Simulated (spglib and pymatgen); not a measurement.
This cell was written in a non-standard basis with a shifted origin.

```yaml
crystal:
  lattice:
    - [-8.46958, 0.00000, 7.44718]
    - [0.00000, 0.00000, 7.44718]
    - [-4.23479, 7.33487, -7.44718]
  atoms:
    - { symbol: Ca, position: [0.63797, 0.87205, 0.88739] }
    - { symbol: Ca, position: [0.63797, 0.37205, 0.88739] }
    - { symbol: Mg, position: [0.30464, 0.91921, 0.55406] }
    - { symbol: Mg, position: [0.30464, 0.32489, 0.55406] }
    - { symbol: Mg, position: [0.97130, 0.82489, 0.22072] }
    - { symbol: Mg, position: [0.97130, 0.41921, 0.22072] }
    - { symbol: O, position: [0.15775, 0.21010, 0.49522] }
    - { symbol: O, position: [0.19644, 0.54173, 0.02974] }
    - { symbol: O, position: [0.49562, 0.30102, 0.58821] }
    - { symbol: O, position: [0.11819, 0.53400, 0.27956] }
    - { symbol: O, position: [0.33879, 0.19856, 0.32892] }
    - { symbol: O, position: [0.07950, 0.20237, 0.74504] }
    - { symbol: O, position: [0.78032, 0.11468, 0.18657] }
    - { symbol: O, position: [0.03014, 0.35749, 0.01500] }
    - { symbol: O, position: [0.93715, 0.54554, 0.44586] }
    - { symbol: O, position: [0.60131, 0.35815, 0.08683] }
    - { symbol: O, position: [0.07950, 0.87397, 0.74504] }
    - { symbol: O, position: [0.78032, 0.44308, 0.18657] }
    - { symbol: O, position: [0.47519, 0.24817, 0.85073] }
    - { symbol: O, position: [0.19644, 0.87013, 0.02974] }
    - { symbol: O, position: [0.33879, 0.52696, 0.32892] }
    - { symbol: O, position: [0.80075, 0.49593, 0.92405] }
    - { symbol: O, position: [0.67463, 0.38595, 0.68795] }
    - { symbol: O, position: [0.93715, 0.21714, 0.44586] }
    - { symbol: O, position: [0.43853, 0.98427, 0.05017] }
    - { symbol: O, position: [0.83741, 0.75983, 0.72461] }
    - { symbol: O, position: [0.24580, 0.38661, 0.75978] }
    - { symbol: O, position: [0.49562, 0.62942, 0.58821] }
    - { symbol: O, position: [0.51036, 0.76944, 0.40717] }
    - { symbol: O, position: [0.76558, 0.97466, 0.36761] }
    - { symbol: S, position: [0.96791, 0.42867, 0.52395] }
    - { symbol: S, position: [0.60447, 0.32561, 0.55745] }
    - { symbol: S, position: [0.67147, 0.41849, 0.21733] }
    - { symbol: S, position: [0.27453, 0.51899, 0.92089] }
    - { symbol: S, position: [0.00141, 0.22511, 0.85389] }
    - { symbol: S, position: [0.30803, 0.31543, 0.25083] }
```

Find the space group, the conventional cell and the occupied Wyckoff positions.

Hexagonal, point group 6/m, Pearson symbol hP36; the primitive cell holds 36 atoms. Sites, in one of the equivalent choices of origin:

Space group P6₃/m (No. 176); a = b = 8.470 Å, c = 7.447 Å, α = β = 90.00°, γ = 120.00°

```
atom  site  symmetry       x       y       z
----  ----  --------  ------  ------  ------
Ca      2b      -3..  0.0000  0.0000  0.0000
Mg      4f       3..  0.3333  0.6667  0.0472
S       6h       m..  0.3634  0.0335  0.2500
O       6h       m..  0.1276  0.5198  0.2500
O       6h       m..  0.0367  0.1994  0.2500
O      12i         1  0.4415  0.1423  0.0858
```

Coordinates from mp-554094 of the Materials Project (computed, not measured). By spglib and pymatgen, symprec 0.01 Å.
